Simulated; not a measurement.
# Stack of F-SiC-H chair under Ti2NO2 MXene, shifted by a third of the diagonal in a perpendicular field

Wanted: the out-of-plane response of the stack of F-SiC-H chair under Ti2NO2 MXene, shifted by a third of the diagonal. A positive field points along +c.

Calculated with an electronic-structure code; plane-wave DFT, PBE-D4, built-in PAW.

## 1. Starting point

The cell holds 9 atoms: 1 H, 1 C, 1 Si, 1 F, 2 O, 2 Ti and 1 N. Cell: a = 3.057 Å, b = 3.057 Å, c = 28.889 Å, α = 90.0°, β = 90.0°, γ = 120.0°. Regions: layer 1: F-SiC-H chair, 4 atoms (1 H, 1 C, 1 Si and 1 F); layer 2: Ti2NO2 MXene, 5 atoms (2 O, 2 Ti and 1 N). Vacuum lies along c.

## 2. Relaxing the slab

The starting cell is a guess, so the in-plane lattice and the atoms are relaxed first, with the slab cut off from its images along the normal. The program lengthens the vector along the normal by itself, so c and the volume that it reports differ from the typed ones.

The input, input.yaml:

```yaml
crystal:
  lattice:
    - [3.05712, 0.0, 0.0]
    - [-1.52856, 2.6475435824, 0.0]
    - [0.0, 0.0, 28.8891746673]
  atoms:
    - { symbol: H, position: [0.6666666667, 0.3333333333, 0.3115353797] }
    - { symbol: C, position: [0.6666666667, 0.3333333333, 0.3485734749] }
    - { symbol: Si, position: [0.3333333333, 0.6666666667, 0.3701501845] }
    - { symbol: F, position: [0.3333333333, 0.6666666667, 0.4283034554] }
    - { symbol: O, position: [0.6666666667, 0.3333333333, 0.5252255735] }
    - { symbol: Ti, position: [0.0, 0.0, 0.5654780407] }
    - { symbol: "N", position: [0.3333333333, 0.6666666667, 0.6068450969] }
    - { symbol: Ti, position: [0.6666666667, 0.3333333333, 0.6482121531] }
    - { symbol: O, position: [0.0, 0.0, 0.6884646203] }
  periodic: [true, true, false]
kpoints:
  mp_grid: { grid: [12, 12, 1] }
hamiltonian:
  xc: pbe
  dispersion: d4
scf:
  occupations: { method: fermi_dirac, width: 0.05 }
  convergence: { dr2_threshold: 1.0e-09 }
relax:
  f_tol: 0.004
  max_steps: 90
  cell: {}
output:
  write_potential: true
  write_density: true
  volumetric_format: npy
```

Run with:

```console
> dft run input.yaml --threads 2 --pin off --max-ram 3072MiB --backend cpu --events-out ev --progress --plain --runs-dir out
```

Numbers of over 12 decimals in the logs are rounded to 6 here.

Output:

```text
Warning: crystal.periodic: the lattice vector that does not repeat stood 0.000° off the slab's normal, 28.889 Å along it as the deck builds it. The run solves the slab on a vector along the normal, 45.578 Å long, with every atom where it was (on the deck's vector they left 18.00 Å outside them, and the widest stretch free of ions among them is 2.80 Å). A fractional position that the run reports is one of the run's ce [...]
Warning: relax.cell: scf.convergence.dr2_threshold = 1e-9 eV is looser than the 2.06252844492e-10 eV advised for a relaxation that steers and ends on the stress (1e-10 eV for each atom of the cell: 9, times the square of relax.cell.stress_2d_tol = 0.05 N/m over 20.9 Å (the atoms' height at the walk's start and 5 Å past either face), 2.394e-2 GPa, over a crystal's default 0.05). What an SCF threshold leaves in a stress goes as its square root, and in the free energy as the threshold itself, and one threshold admits the most on a small cell: [figures from the program's tests cut] Set scf.convergence.dr2_threshold to 2.06252844492e-10 eV or tighter. [rest of the remark cut]
crystal.periodic: the lattice vector that does not repeat stood 0.000° off the slab's normal, 28.889 Å along it as the deck builds it. The run solves the slab on a vector along the normal, 45.578 Å long, with every atom where it was (on the deck's vector they left 18.00 Å outside them, and the widest stretch free of ions among them is 2.80 Å). A fractional position that the run reports is one of the run's cell, which [...]
Engine: dft, aarch64-unknown-linux-gnu
Pseudopotentials: kind: paw
Pseudopotential: H, paw, valence charge 1, recommended cutoff 420 eV (normal), H.paw
Pseudopotential: C, paw, valence charge 4, recommended cutoff 420 eV (normal), C.paw
Pseudopotential: Si, paw, valence charge 4, recommended cutoff 420 eV (normal), Si.paw
Pseudopotential: F, paw, valence charge 7, recommended cutoff 420 eV (normal), F.paw
Pseudopotential: O, paw, valence charge 6, recommended cutoff 420 eV (normal), O.paw
Pseudopotential: Ti, paw, valence charge 12, recommended cutoff 420 eV (normal), Ti.paw
Pseudopotential: N, paw, valence charge 5, recommended cutoff 420 eV (normal), N.paw
Functional definition: PBE
  parameter kappa = 0.804
  parameter beta = 0.066725
  exchange = pbe_x(kappa = kappa, mu = beta*pi^2/3)
  correlation = pbe_c(beta = beta)
Crystal: 9 atoms, lattice volume = 368.905 Å³
Basis set: ecut = 420 eV, 7197 PW (Γ), exchange–correlation on 48×48×640 points (8 copies of the dense FFT grid, shifted against one another)
Bands: 38, of which v1, the nominal top of the filled ones, is band 29 counted from 1 (28 counted from 0)
Symmetry: 6 space group operations
Space group: P3m1 (ITA 156), of the structure as read, at distance tolerance 7.2e-5 Å
k-points: 19 of 144 (time reversal used)
Non-local potential: H, projectors of the file, l = 0: 2, l = 1: 1
Non-local potential: C, projectors of the file, l = 0: 2, l = 1: 2, l = 2: 1
Non-local potential: Si, projectors of the file, l = 0: 2, l = 1: 2, l = 2: 2
Non-local potential: F, projectors of the file, l = 0: 2, l = 1: 2, l = 2: 1
Non-local potential: O, projectors of the file, l = 0: 2, l = 1: 2, l = 2: 1
Non-local potential: Ti, projectors of the file, l = 0: 3, l = 1: 2, l = 2: 3, l = 3: 1
Non-local potential: N, projectors of the file, l = 0: 2, l = 1: 2, l = 2: 1
PAW form: soft (Blöchl's): semilocal exchange-correlation on the pseudo side does not see the compensation charge
PAW one-centre angular grid: H, 110 points (default); XC on 64 Gauss nodes
PAW one-centre angular grid: C, 110 points (default); XC on 64 Gauss nodes
PAW one-centre angular grid: Si, 110 points (default); XC on 64 Gauss nodes
PAW one-centre angular grid: F, 110 points (default); XC on 64 Gauss nodes
PAW one-centre angular grid: O, 110 points (default); XC on 64 Gauss nodes
PAW one-centre angular grid: Ti, 590 points (default); XC on 64 Gauss nodes
PAW one-centre angular grid: N, 110 points (default); XC on 64 Gauss nodes
Initial density: superposition of atomic densities (neutral atoms: chi_scale 0, normalization atom), corrected by the library's trained network
Initial wavefunctions: pseudopotential atomic-orbital guess
Functional: x = pbe(κ = 0.804, μ = 0.219515), c = pbe(β = 0.066725)
SCF iter   1: F=—  HF=-8238.101196 eV  |F-HF|=—  |Δ(HF+E_count)|=         —  Δρ=3.44e-3  dr2=1.54e-1  ethr=1.77e-3  ⟨swp⟩=12.8  Hψ=4968  notcnv=0  defer=2
preconditioner: auto → LDOS  [metal: Δε(μ)=0.052 eV  Ē_g=8.963 eV  σ=0.050 eV  W_gap=0.25  n_scr=28 (ndim 8)  ℏωp=12.1 eV  f_vac=0.713  D(μ)=2.56/eV (n_scr^D=16)  β→1.0]
SCF iter   2: F=—  HF=-8238.089514 eV  |F-HF|=—  |Δ(HF+E_count)|=   1.17e-2  Δρ=2.50e-3  dr2=3.55e-2  ethr=2.70e-4  ⟨swp⟩=3.2  Hψ=1581  notcnv=0  defer=45
SCF iter   3: F=—  HF=-8238.085170 eV  |F-HF|=—  |Δ(HF+E_count)|=   4.34e-3  Δρ=1.04e-3  dr2=1.35e-2  ethr=6.22e-5  ⟨swp⟩=3.1  Hψ=1477  notcnv=0  defer=45
SCF iter   4: F=—  HF=-8238.083306 eV  |F-HF|=—  |Δ(HF+E_count)|=   1.86e-3  Δρ=5.74e-4  dr2=3.82e-3  ethr=2.37e-5  ⟨swp⟩=2.8  Hψ=1219  notcnv=0  defer=42
SCF iter   5: F=—  HF=-8238.082796 eV  |F-HF|=—  |Δ(HF+E_count)|=   5.10e-4  Δρ=2.51e-4  dr2=6.95e-4  ethr=6.69e-6  ⟨swp⟩=2.7  Hψ=1123  notcnv=0  defer=42
SCF iter   6: F=—  HF=-8238.082804 eV  |F-HF|=—  |Δ(HF+E_count)|=   8.52e-6  Δρ=1.19e-4  dr2=2.25e-4  ethr=1.22e-6  ⟨swp⟩=2.7  Hψ=1096  notcnv=0  defer=42
SCF iter   7: F=—  HF=-8238.082803 eV  |F-HF|=—  |Δ(HF+E_count)|=   6.85e-7  Δρ=4.23e-5  dr2=2.56e-5  ethr=3.94e-7  ⟨swp⟩=2.4  Hψ=926  notcnv=0  defer=42
SCF iter   8: F=—  HF=-8238.082907 eV  |F-HF|=—  |Δ(HF+E_count)|=   1.03e-4  Δρ=1.87e-5  dr2=2.30e-6  ethr=4.49e-8  ⟨swp⟩=2.8  Hψ=1153  notcnv=0  defer=42
SCF iter   9: F=—  HF=-8238.082993 eV  |F-HF|=—  |Δ(HF+E_count)|=   8.61e-5  Δρ=6.43e-6  dr2=1.20e-7  ethr=4.03e-9  ⟨swp⟩=2.9  Hψ=1302  notcnv=0  defer=42
SCF iter  10: F=—  HF=-8238.082994 eV  |F-HF|=—  |Δ(HF+E_count)|=   1.07e-6  Δρ=2.04e-6  dr2=1.36e-8  ethr=2.10e-10  ⟨swp⟩=3.1  Hψ=1416  notcnv=0  defer=42
SCF iter  11: F=—  HF=-8238.082994 eV  |F-HF|=—  |Δ(HF+E_count)|=   1.10e-7  Δρ=5.27e-7  dr2=1.12e-9  ethr=2.39e-11  ⟨swp⟩=2.8  Hψ=1250  notcnv=0  defer=42
SCF iter  12: F=-8238.082994 eV  HF=-8238.082994 eV  |F-HF|=2.98e-9  |Δ(HF+E_count)|=   3.46e-8  Δρ=2.75e-7  dr2=3.41e-10  ethr=1.75e-12  ⟨swp⟩=12.3  Hψ=5521  notcnv=0
SCF 1 converged in 12 iterations: F = -8238.082994 eV  dr2 = 3.41e-10
[...]
relax step   6: F+E_penalty+E_count = -8239.17909025 eV  Δ(F+E_penalty+E_count) = -5.829e-5 eV  max|allowed force component| = 5.956e-3 eV/Å  Δτ_max = 0.0048 Å  P = -0.038 N/m  Ω = 362.218 Å³  energy of the carried Pulay correction = +6.396e-3 eV  fix = [c, alpha, beta]  reactions: c -0.000 N/m  (10 SCF iters, accepted)
relax step   7: F+E_penalty+E_count = -8239.17912542 eV  Δ(F+E_penalty+E_count) = -3.517e-5 eV  max|allowed force component| = 1.685e-3 eV/Å  Δτ_max = 0.0004 Å  P = -0.007 N/m  Ω = 362.184 Å³  energy of the carried Pulay correction = +6.429e-3 eV  fix = [c, alpha, beta]  reactions: c -0.000 N/m  (8 SCF iters, accepted)
relax step   8: F+E_penalty+E_count = -8239.17371128 eV  Δ(F+E_penalty+E_count) = +5.414e-3 eV  max|allowed force component| = 1.963e-3 eV/Å  Δτ_max = 0.0000 Å  P = -0.186 N/m  Ω = 362.184 Å³  fix = [c, alpha, beta]  reactions: c -0.000 N/m  stress off target by 1.86e-1 N/m on what of the cell is left free  SCF on the basis re-selected at this cell (its energy is not comparable with the rows above)  (7 SCF iters)
relax step   9: F+E_penalty+E_count = -8239.17399547 eV  Δ(F+E_penalty+E_count) = -2.842e-4 eV  max|allowed force component| = 1.081e-2 eV/Å  Δτ_max = 0.0009 Å  P = -0.001 N/m  Ω = 361.911 Å³  energy of the carried Pulay correction = +2.511e-4 eV  fix = [c, alpha, beta]  reactions: c -0.000 N/m  (8 SCF iters, accepted)
relax step  10: F+E_penalty+E_count = -8239.17399894 eV  Δ(F+E_penalty+E_count) = -3.468e-6 eV  max|allowed force component| = 2.485e-2 eV/Å  Δτ_max = 0.0006 Å  P = +0.015 N/m  Ω = 361.901 Å³  energy of the carried Pulay correction = +2.597e-4 eV  fix = [c, alpha, beta]  (7 SCF iters, rejected (line search))
relax step  11: F+E_penalty+E_count = -8239.17399682 eV  Δ(F+E_penalty+E_count) = -1.348e-6 eV  max|allowed force component| = 2.416e-4 eV/Å  Δτ_max = 0.0003 Å  P = +0.000 N/m  Ω = 361.911 Å³  energy of the carried Pulay correction = +2.505e-4 eV  fix = [c, alpha, beta]  reactions: c +0.000 N/m  (6 SCF iters, accepted)
iter 1 solved again at ethr=1.52e-7 eV; its pass at ethr=3.10e-3 eV (dr2=8.64e-5 eV) is discarded
SCF iter   1: F=—  HF=-8239.173466 eV  |F-HF|=—  |Δ(HF+E_count)|=         —  Δρ=6.66e-6  dr2=4.78e-8  ethr=1.52e-7  ⟨swp⟩=6.1  Hψ=8316  notcnv=0
preconditioner: auto → LDOS  [metal: Δε(μ)=0.061 eV  Ē_g=9.838 eV  σ=0.050 eV  W_gap=0.30  n_scr=28 (ndim 8)  ℏωp=12.2 eV  f_vac=0.724  D(μ)=3.76/eV (n_scr^D=18)  β→1.0]
SCF iter   2: F=—  HF=-8239.173698 eV  |F-HF|=—  |Δ(HF+E_count)|=   2.32e-4  Δρ=1.05e-5  dr2=2.82e-7  ethr=8.39e-11  ⟨swp⟩=5.1  Hψ=2460  notcnv=0
SCF iter   3: F=—  HF=-8239.173698 eV  |F-HF|=—  |Δ(HF+E_count)|=   5.98e-8  Δρ=3.14e-6  dr2=2.12e-8  ethr=8.39e-11  ⟨swp⟩=3.9  Hψ=1320  notcnv=0
SCF iter   4: F=—  HF=-8239.173698 eV  |F-HF|=—  |Δ(HF+E_count)|=   1.80e-9  Δρ=2.12e-6  dr2=8.43e-9  ethr=3.71e-11  ⟨swp⟩=2.8  Hψ=1115  notcnv=0
SCF iter   5: F=—  HF=-8239.173698 eV  |F-HF|=—  |Δ(HF+E_count)|=  3.38e-10  Δρ=1.06e-6  dr2=2.15e-9  ethr=1.48e-11  ⟨swp⟩=2.8  Hψ=1161  notcnv=0
SCF iter   6: F=-8239.173698 eV  HF=-8239.173698 eV  |F-HF|=2.47e-10  |Δ(HF+E_count)|=  8.37e-11  Δρ=4.53e-7  dr2=4.35e-10  ethr=1.75e-12  ⟨swp⟩=16.8  Hψ=6151  notcnv=0
SCF 12 converged in 6 iterations: F = -8239.173698 eV  dr2 = 4.35e-10
relax step  12: F+E_penalty+E_count = -8239.17369824 eV  Δ(F+E_penalty+E_count) = +2.986e-4 eV  max|allowed force component| = 2.310e-4 eV/Å  Δτ_max = 0.0000 Å  P = -0.003 N/m  Ω = 361.911 Å³  fix = [c, alpha, beta]  reactions: c -0.000 N/m  stress off target by 3.49e-3 N/m on what of the cell is left free  SCF on the basis re-selected at this cell (its energy is not comparable with the rows above)  (6 SCF iters)
basis re-selected at this cell: Δ(F+E_penalty+E_count) = +2.986e-4 eV, ΔP = -0.004 N/m vs the last step (what re-selecting the basis moved, of the pressure what is left beyond the Pulay correction that the steps carried, after the strain that the cell walked since its last selection, with what the two solves' SCF thresholds leave and, on support functions, any second-order correction that the steps lacked; it is no m [...]
WARN: The output density's exchange-correlation potential varies sharply where the density is thin. Do not read a vacuum level from v_tot or v_xc, or from such a field of the output density. On a cell that repeats whose density bears no net charge and no dipole along the vacuum's axis use v_es (v_loc + v_h of the components); under efield.dipole_correction with no amplitude use v_es + v_field, which holds any externa [...]
SCF converged after 6 iterations
Free energy (F): -8239.173698 eV
Harris-Foulkes:  -8239.173698 eV  (|F-HF|=2.47e-10)
Internal energy: -8239.142789 eV  (E = F + TS)
E sigma→0 (E₀):  -8239.158244 eV
Entropy (-TS):   -0.030909 eV (-3.434 meV/atom)
Fermi energy:    -3.394946 eV
--- Per-component energies (eV) ---
  E_band       = -1199.596066
  E_kinetic    = 1385.786277
  E_local      = -297575.395607  (includes V_loc(G=0)·N_el)
  E_nonlocal   = 277.569975
  E_hartree    = 147975.360301
  E_xc         = -599.725321
  E_vxc        = -735.538428  (∫ρ·V_xc dr)
  E_paw        = -3348.333804  (= ΣΔE_a)
  E_vpaw       = -502.744473  (= ΣTr[D̂ρ^β])
  E_aug_tail   = 0.005981  (compensation charges beyond the density's cutoff)
  E_ewald      = 143647.060762
  E_disp       = -1.471353  (pairwise vdW)
  E_smearing   = -0.030909  (= −TS)
  E_closure    = -0.000000  (closes the sum)
  Σ components = -8239.173698   (vs F -8239.173698, Δ=0.00e0)
--- Forces (eV/Å), atoms counted from 1 ---
  atom   1  H     -0.00000000    -0.00000000    -0.00005518
  atom   2  C      0.00000000     0.00000000    -0.00000875
  atom   3  Si     0.00000000    -0.00000000    -0.00019003
  atom   4  F      0.00000000     0.00000000     0.00023914
  atom   5  O      0.00000000     0.00000000    -0.00003504
  atom   6  Ti    -0.00000000     0.00000000     0.00006325
  atom   7  N     -0.00000000    -0.00000000    -0.00004210
  atom   8  Ti     0.00000000    -0.00000000     0.00008038
  atom   9  O      0.00000000    -0.00000000     0.00002189
  max |Σ_I F_I| component: 7.36e-5 eV/Å
--- 2D stress c σ (N/m, compression-positive) ---
       -0.003494       0.000000      -0.000000
        0.000000      -0.003494      -0.000000
       -0.000000      -0.000000      -0.000000
  P = ½ c Tr σ = -0.0035 N/m
--- Band table (eV; the first three rows and the last of 19) ---
  k-point 0: bands = [... 25 lower, -6.0764, -5.6780, -5.6780, -3.4255, -3.4255, -3.0772, -2.6263, -2.4480, ... 5 higher]
  k-point 1: bands = [... 25 lower, -6.1830, -5.9183, -5.9155, -3.3154, -3.1711, -2.9340, -2.8098, -2.4375, ... 5 higher]
  k-point 2: bands = [... 25 lower, -6.7502, -6.3700, -5.8303, -3.4276, -2.7693, -2.5916, -2.5087, -2.2759, ... 5 higher]
  k-point 18: bands = [... 25 lower, -7.8234, -7.0999, -7.0995, -2.8799, -2.5240, -2.5196, -1.6889, -1.4766, ... 5 higher]
  the weakly bound empty levels are not read free of the cell's end (no_gap_told)
--- Relaxed structure (10 steps of the walk, 9 accepted, 2 SCFs on fresh bases) ---
  F+E_penalty+E_count = -8239.17369824 eV   max|allowed force component| = 2.310e-4 eV/Å   (the final SCF, on the basis selected at the relaxed cell)
  cell:  # Å, volume = 361.9114 Å³
    - [3.028004, 0.0, 0]
    - [-1.514002, 2.622329, 0]
    - [0, 0, 45.578349]
  atoms:
    - { symbol: H, position: [0.666667, 0.333333, 0.203215] }
    - { symbol: C, position: [0.666667, 0.333333, 0.227433] }
    - { symbol: Si, position: [0.333333, 0.666667, 0.240270] }
    - { symbol: F, position: [0.333333, 0.666667, 0.275254] }
    - { symbol: O, position: [0.666667, 0.333333, 0.332686] }
    - { symbol: Ti, position: [-7.452467028523284e-17, -6.16790569227219e-18, 0.352775] }
    - { symbol: N, position: [0.333333, 0.666667, 0.380294] }
    - { symbol: Ti, position: [0.666667, 0.333333, 0.407816] }
    - { symbol: O, position: [-7.984468096690111e-17, -6.167905692272197e-18, 0.427945] }
```

Run time: 7.7 min. Hardware: 2 threads of Arm Neoverse N1, shared host; peak memory 0.72 GiB.

This run has no spin polarisation although its electron count is odd.

Step by step:

```csv
step,energy less that of the first step (eV),largest force component (eV/Å),volume (Å³)
1,0.0000,3.7416,368.90
2,-0.9863,1.4938,368.37
3,-1.0810,0.5250,359.92
4,-1.0950,0.0816,362.49
5,-1.0960,0.0252,362.25
6,-1.0961,0.0060,362.22
7,-1.0961,0.0017,362.18
8*,-1.0907,0.0020,362.18
9,-1.0910,0.0108,361.91
10,-1.0910,0.0248,361.90
11,-1.0910,0.0002,361.91
12*,-1.0907,0.0002,361.91
```

Relaxation steps marked * repeat the geometry before them on a plane-wave basis chosen anew for their cell, so energy and pressure can jump there. Relaxation step 10 was tried and not accepted.

The run keeps the 6 symmetry operations that it works with, so distortions that break them were not tested.

```csv
cell as run,before,after,change
a (Å),3.057,3.028,-1.0 %
b (Å),3.057,3.028,-1.0 %
```

The atoms that moved most (Å, along periodic axes as changes of fractional coordinates times the final cell, across vacuum about the mean position):

```csv
atom,dx,dy,dz,length
O9,0.000,0.000,-0.384,0.384
C2,0.000,0.000,0.296,0.296
H1,0.000,0.000,0.262,0.262
Si3,0.000,0.000,0.258,0.258
Ti6,0.000,0.000,-0.257,0.257
N7,0.000,0.000,-0.198,0.198
F4,0.000,0.000,0.172,0.172
Ti8,0.000,0.000,-0.139,0.139
```

Numbers from this step:

```
energy at zero smearing : -8239.1582 eV
```

The lattice constant a goes from 3.057 to 3.028 Å.

(Continued in part 2 of 3.)

[Logs are printed without paths, hosts, clocks, repeated set-up lines and the standing remarks that a program may print on its own settings, such as how far it seeks lower states.]

[Hosts, paths, dates, database ids (printed as entryN), source tags and the programs' standing remarks are cut or masked in the printed files.]

[Maps of the electrostatic potential energy from the program leave out the sawtooth potential of an applied field or a dipole correction, so their vacuum need not be flat; planar profiles and work functions include it.]
